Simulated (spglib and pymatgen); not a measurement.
```yaml
crystal:
  lattice:
    - [5.38159, 0.00000, 0.00000]
    - [-0.46704, 5.36478, 0.00000]
    - [-2.52093, -2.39912, 6.89783]
  atoms:
    - { symbol: P, position: [0.88504, 0.57486, 0.23803] }
    - { symbol: P, position: [0.11496, 0.42514, 0.76197] }
    - { symbol: W, position: [0.00000, 0.00000, 0.00000] }
    - { symbol: W, position: [0.50000, 0.50000, 0.50000] }
    - { symbol: O, position: [0.18642, 0.72168, 0.88433] }
    - { symbol: O, position: [0.81358, 0.27832, 0.11567] }
    - { symbol: O, position: [0.15570, 0.26040, 0.89917] }
    - { symbol: O, position: [0.84430, 0.73960, 0.10083] }
    - { symbol: O, position: [0.82121, 0.34644, 0.61551] }
    - { symbol: O, position: [0.17879, 0.65356, 0.38449] }
    - { symbol: O, position: [0.30418, 0.36436, 0.65023] }
    - { symbol: O, position: [0.69582, 0.63564, 0.34977] }
    - { symbol: F, position: [0.67110, 0.85331, 0.73520] }
    - { symbol: F, position: [0.32890, 0.14669, 0.26480] }
```

Question: Give the reciprocal lattice vectors (with 2π) and the volume of the Brillouin zone.

Answer: rows in 1/Å:
```
1.1675  0.1016  0.4620
0.0000  1.1712  0.4073
0.0000  0.0000  0.9109
```

Zone volume 1.246 Å⁻³.

Question: Reduce the Γ-centred 6×6×4 Monkhorst–Pack mesh by symmetry and time reversal: how many points are left?

Answer: 76 of 144.

Structure: Materials Project mp-25432, relaxed with DFT. Analysis: spglib and pymatgen, 0.01 Å.
